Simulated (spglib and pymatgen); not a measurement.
# Ca$_{2}$(TlPb)$_{3}$ structure problem

The cell below is in an arbitrary setting: basis, origin, orientation and order of atoms are not standard.

```yaml
crystal:
  lattice:
    - [-4.84987, 4.86557, 0.00000]
    - [-4.84987, 0.00000, 9.82410]
    - [4.84987, -4.86557, 9.82410]
  atoms:
    - { symbol: Ca, position: [0.87561, 0.22334, 0.33030] }
    - { symbol: Ca, position: [0.37733, 0.22334, 0.83202] }
    - { symbol: Pb, position: [0.37455, 0.22334, 0.32924] }
    - { symbol: Pb, position: [0.62647, 0.72334, 0.08116] }
    - { symbol: Pb, position: [0.87839, 0.22334, 0.83308] }
    - { symbol: Tl, position: [0.12647, 0.72334, 0.08116] }
    - { symbol: Tl, position: [0.12647, 0.72334, 0.58116] }
    - { symbol: Tl, position: [0.62647, 0.72334, 0.58116] }
```

Problem. Determine the space group and list the independent atoms.

Solution. Orthorhombic, point group mmm, Pearson symbol oP8; the primitive cell holds 8 atoms. Sites, in one of the equivalent choices of origin:

Space group Pmmm (No. 47); a = 4.850 Å, b = 4.866 Å, c = 9.824 Å, α = 90.00°, β = 90.00°, γ = 90.00°

```tsv
atom	site	symmetry	x	y	z
Ca	2q	mm2	0.0000	0.0000	0.2509
Tl	1d	mmm	0.5000	0.0000	0.5000
Tl	1e	mmm	0.0000	0.5000	0.0000
Tl	1g	mmm	0.0000	0.5000	0.5000
Pb	2t	mm2	0.5000	0.5000	0.2519
Pb	1b	mmm	0.5000	0.0000	0.0000
```

Coordinates from mp-1227788 of the Materials Project (computed, not measured). (spglib and pymatgen; tolerance 0.01 Å.)
